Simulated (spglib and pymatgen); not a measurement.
# Sr$_{2}$MgH$_{6}$ in P-3m1

Space group P-3m1 (No. 164); a = b = 5.475 Å, c = 4.188 Å, α = β = 90.00°, γ = 120.00°

```csv
atom,site,symmetry,x,y,z
Sr,2d,3m.,0.6667,0.3333,0.2635
Mg,1a,-3m.,0.0000,0.0000,0.0000
H,6i,.m.,0.1765,0.3531,0.2348
```

All Mg atoms are moved by 0.15 Å along [001], the rest is kept.

Task: Give the symmetry of the changed crystal and its independent sites.

Result: Trigonal, point group 3m (order 6, from 12), Pearson symbol hP9. Geometry alone; nothing is said of energy. Sites in one of the equivalent settings:

Space group P3m1 (No. 156); a = b = 5.475 Å, c = 4.188 Å, α = β = 90.00°, γ = 120.00°

```json
[
 {"atom": "Sr", "site": "1c", "symmetry": "3m.", "x": "0.6667", "y": "0.3333", "z": "0.2635"},
 {"atom": "Sr", "site": "1b", "symmetry": "3m.", "x": "0.3333", "y": "0.6667", "z": "0.7365"},
 {"atom": "Mg", "site": "1a", "symmetry": "3m.", "x": "0.0000", "y": "0.0000", "z": "0.0358"},
 {"atom": "H", "site": "3d", "symmetry": ".m.", "x": "0.3531", "y": "0.1765", "z": "0.7652"},
 {"atom": "H", "site": "3d", "symmetry": ".m.", "x": "0.1765", "y": "0.3531", "z": "0.2348"}
]
```

Structure: Materials Project mp-644225, relaxed with DFT. Worked out with spglib and pymatgen to 0.01 Å.
